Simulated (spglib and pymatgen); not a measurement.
**NdBPt3 in P4mm**

Space group P4mm (No. 99); a = b = 4.0211 Å, c = 5.0864 Å, α = β = γ = 90.00°

| atom | site | symmetry | x | y | z |
|---|---|---|---|---|---|
| Nd | 1a | 4mm | 0.0000 | 0.0000 | 0.9825 |
| B | 1b | 4mm | 0.5000 | 0.5000 | 0.6870 |
| Pt | 2c | 2mm. | 0.0000 | 0.5000 | 0.4995 |
| Pt | 1b | 4mm | 0.5000 | 0.5000 | 0.0993 |

### Question
List all atoms of the conventional cell.

### Answer
5 atoms, in fractional coordinates:

```csv
atom,x,y,z
Nd,0.0000,0.0000,0.9825
B,0.5000,0.5000,0.6870
Pt,0.0000,0.5000,0.4995
Pt,0.5000,0.0000,0.4995
Pt,0.5000,0.5000,0.0993
```

Structure: Materials Project mp-11597, relaxed with DFT. (spglib and pymatgen; tolerance 0.01 Å.)
